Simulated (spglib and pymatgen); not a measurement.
Space group Cmcm (No. 63); a = 4.1476 Å, b = 15.7822 Å, c = 6.5612 Å, α = 90.00°, β = 90.00°, γ = 90.00°

| atom | site | symmetry | x | y | z |
|---|---|---|---|---|---|
| Nd | 4c | m2m | 0.0000 | 0.1143 | 0.2500 |
| Al | 4b | 2/m.. | 0.0000 | 0.5000 | 0.0000 |
| Al | 4c | m2m | 0.0000 | 0.0774 | 0.7500 |
| Al | 8f | m.. | 0.0000 | 0.3083 | 0.0516 |
| Ni | 4c | m2m | 0.0000 | 0.2230 | 0.7500 |

**Question.** What layers does a cut along (010) meet, and what is the surface unit cell?

**Answer.** Surface mesh 4.148 Å × 6.561 Å, angle 90.0°, area 27.21 Å². The stacking repeats (up to a lateral shift) every 7.891 Å. Layers (atoms within 0.1 Å grouped), per mesh:

```
layer  height (Å)  atoms  gap to next (Å)
-----  ----------  -----  ---------------
1            0.00     Nd             0.58
2            0.58     Al             1.22
3            1.80    Al2             1.22
4            3.02     Al             0.58
5            3.61     Nd             1.22
6            4.83    Al2             0.49
7            5.32     Ni             0.85
8            6.17     Ni             0.49
9            6.67    Al2             1.22
```

Structure: Materials Project mp-1102135, relaxed with DFT. Analysis: spglib and pymatgen, 0.01 Å.
